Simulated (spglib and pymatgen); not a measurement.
Simulated powder pattern, Fe Kα, λ = 1.93735 Å (kinematic, ideal powder, no thermal factors, no anomalous dispersion; the 14 strongest lines at most, above 1 %, up to 2θ = 90°):

```tsv
2θ (°)	I/Imax (%)
26.06	9.2
30.01	44
38.49	36
39.53	34
40.77	71
47.07	100
48.50	58
55.56	57
64.44	11
70.32	26
75.17	16
76.81	32
81.53	7.9
82.47	19
```

To which candidate does the pattern belong?
A. HgSe, F-43m (No. 216), a = b = c = 6.1927 Å, α = β = γ = 90.00°
B. SnSe, Fm-3m (No. 225), a = b = c = 6.0209 Å, α = β = γ = 90.00°
C. NdSe2, P4/nmm, origin choice 1 (No. 129), a = b = 4.1567 Å, c = 8.5926 Å, α = β = γ = 90.00°
D. CdSe, F-43m (No. 216), a = b = c = 6.1405 Å, α = β = γ = 90.00°

C, NdSe2, P4/nmm, origin choice 1 (No. 129), a = b = 4.1567 Å, c = 8.5926 Å, α = β = γ = 90.00°

Other candidates: SnSe, DFT-relaxed, Materials Project mp-2693; CdSe, DFT-relaxed, Materials Project mp-2691; HgSe, DFT-relaxed, Materials Project mp-820.

The structure is the DFT-relaxed one (GGA, GGA+U or r2SCAN) of Materials Project entry mp-1018817. Analysis: spglib and pymatgen, 0.01 Å.
